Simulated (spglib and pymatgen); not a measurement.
## Li3CeSb2: one structure

```yaml
crystal:
  lattice:
    - [4.61458, 0.00000, 0.00000]
    - [-2.30729, 3.99634, 0.00000]
    - [0.00000, 0.00000, 7.41411]
  atoms:
    - { symbol: Li, position: [0.66667, 0.33333, 0.35446] }
    - { symbol: Li, position: [0.33333, 0.66667, 0.64554] }
    - { symbol: Li, position: [0.00000, 0.00000, 0.50000] }
    - { symbol: Ce, position: [0.00000, 0.00000, 0.00000] }
    - { symbol: Sb, position: [0.66667, 0.33333, 0.74316] }
    - { symbol: Sb, position: [0.33333, 0.66667, 0.25684] }
```

Question: Give the reciprocal lattice vectors (with 2π) and the volume of the Brillouin zone.

Answer: rows in 1/Å:
```
1.3616  0.7861  0.0000
0.0000  1.5722  0.0000
0.0000  0.0000  0.8475
```

Zone volume 1.814 Å⁻³.

Question: How many irreducible k-points remain of a Γ-centred 6×6×3 mesh, with time reversal?

Answer: 17 of 108.

Coordinates from mp-1018761 of the Materials Project (computed, not measured). (spglib and pymatgen; tolerance 0.01 Å.)
